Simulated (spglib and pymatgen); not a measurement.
**CaHg in Pm-3m**

Space group Pm-3m (No. 221); a = b = c = 3.755 Å, α = β = γ = 90.00°

```csv
atom,site,symmetry,x,y,z
Ca,1a,m-3m,0.0000,0.0000,0.0000
Hg,1b,m-3m,0.5000,0.5000,0.5000
```

All Hg atoms are moved by 0.15 Å along [001], the rest is kept.

Q: What space group results, and how do the sites split?

A: Tetragonal, point group 4mm (order 8, from 48), Pearson symbol tP2. Sites in one of the equivalent settings:

Space group P4mm (No. 99); a = 3.755 Å, b = 3.755 Å, c = 3.755 Å, α = 90.00°, β = 90.00°, γ = 90.00°

```json
[
 {"atom": "Ca", "site": "1a", "symmetry": "4mm", "x": "0.0000", "y": "0.0000", "z": "0.0000"},
 {"atom": "Hg", "site": "1b", "symmetry": "4mm", "x": "0.5000", "y": "0.5000", "z": "0.5400"}
]
```

The structure is the DFT-relaxed one (GGA, GGA+U or r2SCAN) of Materials Project entry mp-11286. Worked out with spglib and pymatgen to 0.01 Å.
